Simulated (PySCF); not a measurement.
Gas-phase reaction: SiCl + H3SiSiCl3 ⇌ 2 SiHCl + SiHCl2

Energies from PySCF, thermal terms from the rigid-rotor harmonic-oscillator model, ideal gas at 1 bar. † marks an energy on the PBE0/def2-TZVP geometry and frequencies; other levels use their own. MP2 and CCSD(T) freeze the core. 6-31G* has spherical d functions here. Open shells (unrestricted): SiCl (multiplicity 2, electronic degeneracy 4), SiHCl2 (multiplicity 2); the rest are closed-shell singlets. Spin-orbit splitting is ignored; it lowers the true energy and changes the entropy of SiCl. H3SiSiCl3, SiHCl, SiHCl2: computed as isolated molecules; such fragments, hydroxides, amides, oligomers or adducts are transient or little studied in the gas. MP2 isn't extrapolated to the basis-set limit; its ΔH°(298 K) is 281.9 kJ in def2-SVP and 283.6 kJ in def2-TZVPP. CCSD(T) isn't extrapolated to the basis-set limit. The harmonic model lacks anharmonicity and excited electronic states, which grow with temperature; levels with a mode under 35 cm⁻¹ are left out. Internal rotation in H3SiSiCl3 is treated as a harmonic vibration of one conformer, which makes the entropy rough.

```csv
level,"ΔE electronic, kJ","ΔH°(298 K), kJ","ΔS°(298 K), J/K","ΔG°(800 K), kJ"
BLYP/def2-TZVP†,233,220,184,77
CCSD(T)/def2-SVP†,275,261,184,118
HF/6-31G*,259,246,190,98
MP2/def2-TZVPP†,297,284,184,140
PBE/def2-SVP,278,264,184,121
PBE0/def2-TZVP,286,273,184,130
LDA/def2-TZVP†,306,292,184,149
ωB97X-V/def2-TZVP†,298,285,184,142
```
ΔH° is lowest at BLYP/def2-TZVP† and highest at LDA/def2-TZVP†. No reference value is set beside these.
